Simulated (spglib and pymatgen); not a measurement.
**Mn3GaC in Pm-3m**

Space group Pm-3m (No. 221); a = 3.9767 Å, b = 3.9767 Å, c = 3.9767 Å, α = 90.00°, β = 90.00°, γ = 90.00°

```tsv
atom	site	symmetry	x	y	z
Mn	3c	4/mm.m	0.0000	0.5000	0.5000
Ga	1a	m-3m	0.0000	0.0000	0.0000
C	1b	m-3m	0.5000	0.5000	0.5000
```

Q: List all atoms of the conventional cell.

A: 5 atoms, in fractional coordinates:

| atom | x | y | z |
|---|---|---|---|
| Mn | 0.0000 | 0.5000 | 0.5000 |
| Mn | 0.5000 | 0.0000 | 0.5000 |
| Mn | 0.5000 | 0.5000 | 0.0000 |
| Ga | 0.0000 | 0.0000 | 0.0000 |
| C | 0.5000 | 0.5000 | 0.5000 |

Coordinates from mp-21313 of the Materials Project (computed, not measured). Analysis: spglib and pymatgen, 0.01 Å.
